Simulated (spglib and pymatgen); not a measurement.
Space group P2₁/c (No. 14); a = 6.909 Å, b = 7.583 Å, c = 11.697 Å, α = 90.00°, β = 124.15°, γ = 90.00°

```csv
atom,site,symmetry,x,y,z
Ca,4e,1,0.2839,0.3852,0.2468
P,4e,1,0.6279,0.3937,0.0637
Se,4e,1,0.1139,0.0116,0.2362
Se,4e,1,0.2270,0.7009,0.0502
Se,4e,1,0.4043,0.1903,0.0641
```

Problem. Decompose the zone-centre vibrations into irreducible representations and say which are IR or Raman active.

Solution. Point group 2/m, 20 atoms in the primitive cell, 60 modes. Γ = 15Ag + 15Bg + 15Au + 15Bu. Acoustic: Au + 2Bu. IR active: 14Au + 13Bu. Raman active: 15Ag + 15Bg. Silent: none. (Labels as in phonopy's character tables, standard setting.)

Problem. State what symmetry allows for the dielectric, piezoelectric and elastic tensors.

Solution. 
```
Property                                                                                                     Value
------------------------  ----------------------------------------------------------------------------------------
Point group                                                                                                    2/m
Centre of inversion                                                                                            yes
Chiral (Sohncke) group                                                                                          no
Spontaneous polarisation                                                                                 forbidden
Dielectric tensor                                                       4 independent; non-zero ε11, ε22, ε33, ε13
Piezoelectric tensor                                                                                      all zero
Elastic tensor            13 independent; non-zero C11, C12, C13, C15, C22, C23, C25, C33, C35, C44, C46, C55, C66
```

(Cartesian frame: b along y, a along x; Voigt indices.)

Coordinates from mp-11007 of the Materials Project (computed, not measured). Worked out with spglib and pymatgen to 0.01 Å.
